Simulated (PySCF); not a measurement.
C3H7BO2, SMILES C1COB1OC.

The structure is a stationary point at B3LYP-D3(BJ)/def2-SVP. The structure was generated by enumeration, and PubChem lists no compound with its InChIKey, so it may never have been made. One conformer was computed; it need not be the lowest.

These are TDA-CAM-B3LYP/def2-SVPD in PySCF values and carry that method's errors.

Vertical excitations. Isolated molecule, no solvent.

| state | energy (eV) | λ (nm) | f | main pairs |
|---|---|---|---|---|
| S1 | 7.72 | 161 | 0.001 | HOMO→LUMO 88 % |
| S2 | 7.91 | 157 | 0.031 | HOMO−1→LUMO 92 % |
| S3 | 8.00 | 155 | 0.010 | HOMO−1→LUMO+3 78 %, HOMO−1→LUMO+5 16 % |
| S4 | 8.42 | 147 | 0.023 | HOMO→LUMO+1 71 %, HOMO−3→LUMO 17 % |
| S5 | 8.67 | 143 | 0.091 | HOMO→LUMO+3 59 % |
| S6 | 8.73 | 142 | 0.108 | HOMO−1→LUMO+1 47 %, HOMO−2→LUMO 21 %, HOMO→LUMO+3 11 % |
| S7 | 8.76 | 142 | 0.004 | HOMO→LUMO+2 78 % |
| S8 | 8.84 | 140 | 0.001 | HOMO−2→LUMO 36 %, HOMO−1→LUMO+1 29 %, HOMO−2→LUMO+1 11 %, HOMO−1→LUMO+2 8 % |
| S9 | 9.03 | 137 | 0.000 | HOMO−2→LUMO+3 68 %, HOMO−2→LUMO+5 22 % |
| S10 | 9.05 | 137 | 0.046 | HOMO−1→LUMO+2 66 %, HOMO−2→LUMO 13 % |
| T1 | 7.30 | 170 | 0 | HOMO→LUMO+3 76 %, HOMO→LUMO+5 15 % |
| T2 | 7.38 | 168 | 0 | HOMO−1→LUMO+3 70 %, HOMO−1→LUMO+5 22 % |
| T3 | 7.61 | 163 | 0 | HOMO→LUMO 83 % |
| T4 | 7.73 | 160 | 0 | HOMO−1→LUMO 89 % |
Triplets are in the Tamm–Dancoff approximation.
